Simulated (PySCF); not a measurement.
Vertical excitations of a molecule C₃H₃BO₃ from PySCF with TDA-PBE/def2-SVPD, as energy in eV (oscillator strength): 2.72 (0.001), 3.88 (0.029), 5.04 (0.005), 5.11 (0.004), 5.66 (0.000), 5.70 (0.001), 6.18 (0.002), 6.33 (0.006), 6.56 (0.000), 6.93 (0.149). Lowest triplet (TDA): 2.08 eV. The structure is a stationary point at PBE0-D3(BJ)/def2-SVP. The values are those of a single conformer.

### Question
Which molecule gave these data?
(A) O=C1C=CB(O)O1
(B) C=C1OB(O)C1=O
(C) C#CB(O)OC=O
(D) C#CC1OB(O)O1

### Answer
B, C=C1OB(O)C1=O
